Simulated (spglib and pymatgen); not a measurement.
K₃NaMnCl₆: trigonal, a = 12.1880 Å, b = 12.1880 Å, c = 14.0672 Å, α = 90.00°, β = 90.00°, γ = 120.00°.

Q: Compute d for (-2 0 3) and (3 1 -1) and their interplanar angle.

A: d(-2 0 3) = 3.505 Å, d(3 1 -1) = 2.866 Å, angle between normals 141.6°; both lie in the zone [-3 7 -2].

Q: Give the spacings of the planes (-2 3 -1) and (031) and the angle between them.

A: d(-2 3 -1) = 3.838 Å, d(031) = 3.413 Å, angle between normals 50.3°; both lie in the zone [3 1 -3].

Q: Compute d for (0 2 -1) and (132) and their interplanar angle.

A: d(0 2 -1) = 4.941 Å, d(132) = 2.703 Å, angle between normals 45.2°; both lie in the zone [7 -1 -2].

Structure: Materials Project mp-1191678, relaxed with DFT. By spglib and pymatgen, symprec 0.01 Å.
